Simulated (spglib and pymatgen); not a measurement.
The cell below is in an arbitrary setting: basis, origin, orientation and order of atoms are not standard.

```xyz
12
Lattice="6.2756 0.0000 0.0000 0.0000 0.0000 9.9072 3.1378 -5.4348 0.0000" Properties=species:S:1:pos:R:3 pbc="T T T"
Ca     8.7689    -5.2459     6.1588
Ca     2.4934    -1.6226     7.3855
Ca     8.7689    -5.2459     2.4319
Ca     2.4934    -1.6226     1.2052
Mg     5.6311    -3.4342     6.7721
Mg     4.0497    -2.5212     4.2954
Mg     7.2126    -4.3473     9.2489
Mg     4.0497    -4.3473     9.2489
Mg     5.6312    -1.6082     9.2489
Mg     5.6311    -3.4342     1.8186
Mg     5.6311    -5.2603     4.2954
Mg     7.2126    -2.5212     4.2954
```

**Question.** Reduce this cell to its standard setting and name the space group.

**Answer.** Hexagonal, point group 6/mmm, Pearson symbol hP12; the primitive cell holds 12 atoms. Sites, in one of the equivalent choices of origin:

Space group P6₃/mmc (No. 194); a = 6.2756 Å, b = 6.2756 Å, c = 9.9072 Å, α = 90.00°, β = 90.00°, γ = 120.00°

```json
[
 {"atom": "Ca", "site": "4f", "symmetry": "3m.", "x": "0.3333", "y": "0.6667", "z": "0.0619"},
 {"atom": "Mg", "site": "6h", "symmetry": "mm2", "x": "0.3360", "y": "0.1680", "z": "0.2500"},
 {"atom": "Mg", "site": "2a", "symmetry": "-3m.", "x": "0.0000", "y": "0.0000", "z": "0.0000"}
]
```

Coordinates from mp-2432 of the Materials Project (computed, not measured). (spglib and pymatgen; tolerance 0.01 Å.)
